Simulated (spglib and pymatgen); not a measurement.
## BaCu$_{5}$AgP$_{2}$: a form to analyse

A powder of BaCu₅AgP₂ is tetragonal.

Simulated powder pattern, Cu Kα, λ = 1.54184 Å (kinematic, ideal powder, no thermal factors, no anomalous dispersion; the 18 strongest lines at most, above 1 %, up to 2θ = 90°):

```json
[
 {"2θ (°)": "9.61", "I/Imax (%)": "49"},
 {"2θ (°)": "21.61", "I/Imax (%)": "11"},
 {"2θ (°)": "29.12", "I/Imax (%)": "44"},
 {"2θ (°)": "36.53", "I/Imax (%)": "8.7"},
 {"2θ (°)": "36.55", "I/Imax (%)": "100"},
 {"2θ (°)": "39.14", "I/Imax (%)": "11"},
 {"2θ (°)": "42.85", "I/Imax (%)": "36"},
 {"2θ (°)": "44.05", "I/Imax (%)": "58"},
 {"2θ (°)": "50.58", "I/Imax (%)": "19"},
 {"2θ (°)": "53.67", "I/Imax (%)": "15"},
 {"2θ (°)": "59.41", "I/Imax (%)": "7.8"},
 {"2θ (°)": "60.32", "I/Imax (%)": "6.8"},
 {"2θ (°)": "60.37", "I/Imax (%)": "12"},
 {"2θ (°)": "64.05", "I/Imax (%)": "18"},
 {"2θ (°)": "76.06", "I/Imax (%)": "21"},
 {"2θ (°)": "77.64", "I/Imax (%)": "13"},
 {"2θ (°)": "80.17", "I/Imax (%)": "9.7"},
 {"2θ (°)": "85.84", "I/Imax (%)": "8.2"}
]
```

**Question.** Index the lines and give the lattice centring and cell parameters.

**Answer.** Centring P, a = b = 4.1118 Å, c = 9.2069 Å, α = β = γ = 90.00°. Lines: 9.61° (001), 21.61° (100), 29.12° (102), 36.53° (103), 36.55° (112), 39.14° (004), 42.85° (113), 44.05° (200), 50.58° (114), 53.67° (212), 59.41° (115), 60.32° (006), 60.37° (204), 64.05° (220), 76.06° (312), 77.64° (206), 80.17° (313), 85.84° (314). The structure behind the pattern has space group P4/mmm (No. 123); the lines alone need not fix it.

The structure is the DFT-relaxed one (GGA, GGA+U or r2SCAN) of Materials Project entry mp-1214413. By spglib and pymatgen, symprec 0.01 Å.
